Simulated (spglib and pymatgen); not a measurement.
**Ta5As4 structure problem**

Input:

```cif
data_As4Ta5
_chemical_formula_sum 'Ta5 As4'
_space_group_name_H-M_alt 'P 1'
_space_group_IT_number 1
_cell_length_a 7.16919
_cell_length_b 7.16919
_cell_length_c 7.16919
_cell_angle_alpha 93.318
_cell_angle_beta 93.318
_cell_angle_gamma 152.158
loop_
_space_group_symop_operation_xyz
  'x, y, z'
loop_
_atom_site_label
_atom_site_type_symbol
_atom_site_fract_x
_atom_site_fract_y
_atom_site_fract_z
_atom_site_occupancy
Ta1 Ta 0.36829 0.30542 0.67371 1
Ta2 Ta 0.63171 0.69458 0.32629 1
Ta3 Ta 0.69458 0.36829 0.06287 1
Ta4 Ta 0.30542 0.63171 0.93713 1
Ta5 Ta 0.00000 0.00000 0.00000 1
As1 As 0.28293 0.05227 0.33520 1
As2 As 0.71707 0.94773 0.66480 1
As3 As 0.94773 0.28293 0.23066 1
As4 As 0.05227 0.71707 0.76934 1
```

### Question
Reduce this cell to its standard setting and name the space group.

### Answer
Tetragonal, point group 4/m, Pearson symbol tI18; the primitive cell holds 9 atoms. Sites, in one of the equivalent choices of origin:

Space group I4/m (No. 87); a = b = 9.841 Å, c = 3.450 Å, α = β = γ = 90.00°

```csv
atom,site,symmetry,x,y,z
Ta,8h,m..,0.3683,0.3054,0.0000
Ta,2a,4/m..,0.0000,0.0000,0.0000
As,8h,m..,0.2829,0.0523,0.0000
```

Structure: Materials Project mp-8312, relaxed with DFT. Analysis: spglib and pymatgen, 0.01 Å.
